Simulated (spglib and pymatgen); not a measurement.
# RbNbCl$_{6}$: one structure

```cif
data_Cl24Nb4Rb4
_chemical_formula_sum 'Rb4 Nb4 Cl24'
_space_group_name_H-M_alt 'C2/c'
_space_group_IT_number 15
_space_group_name_Hall '-C 2yc'
_cell_length_a 12.08825
_cell_length_b 6.27773
_cell_length_c 12.20766
_cell_angle_alpha 90.000
_cell_angle_beta 101.714
_cell_angle_gamma 90.000
loop_
_space_group_symop_operation_xyz
  'x, y, z'
  '-x, -y, -z'
  '-x, y, -z+1/2'
  'x, -y, z+1/2'
  'x+1/2, y+1/2, z'
  '-x+1/2, -y+1/2, -z'
  '-x+1/2, y+1/2, -z+1/2'
  'x+1/2, -y+1/2, z+1/2'
loop_
_atom_site_label
_atom_site_type_symbol
_atom_site_symmetry_multiplicity
_atom_site_Wyckoff_symbol
_atom_site_fract_x
_atom_site_fract_y
_atom_site_fract_z
_atom_site_occupancy
Rb1 Rb 4 e 0.00000 0.10661 0.25000 1
Nb1 Nb 4 c 0.25000 0.25000 0.00000 1
Cl1 Cl 8 f 0.42053 0.10461 0.10550 1
Cl2 Cl 8 f 0.21411 0.41458 0.16473 1
Cl3 Cl 8 f 0.14864 0.05713 0.53658 1
```

Problem. List the strongest reflections for Co Kα radiation (λ = 1.79026 Å).

Solution. Simulated powder pattern, Co Kα, λ = 1.79026 Å (kinematic, ideal powder, no thermal factors, no anomalous dispersion; the 30 strongest lines at most, above 1 %, up to 2θ = 90°):

```csv
2θ (°),d (Å),I/Imax (%),hkl
17.23,5.977,15,(002)
17.40,5.918,14,(200)
18.58,5.546,12,(110)
19.73,5.224,37,(-1 1 1)
21.24,4.858,100,(111)
21.91,4.711,57,(-2 0 2)
27.00,3.834,34,(202)
30.60,3.392,35,(-1 1 3)
30.80,3.371,28,(-3 1 1)
34.86,2.988,10,(004)
35.22,2.959,13,(400)
36.01,2.896,27,(-4 0 2)
37.85,2.760,78,(-2 2 1)
38.11,2.742,69,(-1 1 4)
38.38,2.723,68,(312)
40.08,2.612,9.4,(-2 2 2)
44.43,2.367,13,(313)
49.54,2.137,9.3,(-2 2 4)
49.74,2.128,24,(-4 2 2)
49.83,2.125,31,(-3 1 5)
50.27,2.107,31,(511)
59.48,1.805,38,(133)
60.31,1.782,20,(206)
65.95,1.645,12,(-5 1 6)
65.96,1.644,13,(-6 2 3)
66.49,1.633,12,(710)
73.27,1.500,9.2,(027)
73.62,1.494,9.2,(425)
76.37,1.448,9.8,(-8 0 4)
80.89,1.380,8.2,(-4 4 2)
```

The structure is the DFT-relaxed one (GGA, GGA+U or r2SCAN) of Materials Project entry mp-1209219. (spglib and pymatgen; tolerance 0.01 Å.)
